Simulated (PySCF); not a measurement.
Gas-phase reaction: 6 SiH₂Cl ⇌ 2 H₃SiSiCl₃ + Si₂H₆

Method: PySCF energies plus ideal-gas RRHO corrections (1 bar). † marks an energy on the PBE0/def2-TZVP geometry and frequencies; other levels use their own. MP2 freezes the core. 6-31G* has spherical d functions here. Open shells (unrestricted): SiH₂Cl (multiplicity 2); the rest are closed-shell singlets. B3LYP is the form with VWN-RPA correlation. SiH₂Cl, H₃SiSiCl₃: computed as isolated molecules; such fragments, hydroxides, amides, oligomers or adducts are transient or little studied in the gas. MP2 isn't extrapolated to the basis-set limit.

```
level               ΔH°(298 K), kJ
------------------  --------------
B3LYP/6-31G*                   ___
B3LYP/def2-TZVP†              -891
M06-2X/def2-TZVP†              ___
MP2/def2-TZVPP†               -986
PBE/def2-SVP                  -943
PBE/def2-TZVP†                -921
PBE0/def2-TZVP                 ___
r2SCAN/def2-TZVP†             -916
LDA/def2-TZVP†                 ___
ωB97X-V/def2-TZVP†           -1014
```

Q: Complete the blanks.

A: 
- B3LYP/6-31G*, ΔH°(298 K), kJ: -900
- M06-2X/def2-TZVP†, ΔH°(298 K), kJ: -930
- PBE0/def2-TZVP, ΔH°(298 K), kJ: -933
- LDA/def2-TZVP†, ΔH°(298 K), kJ: -1069
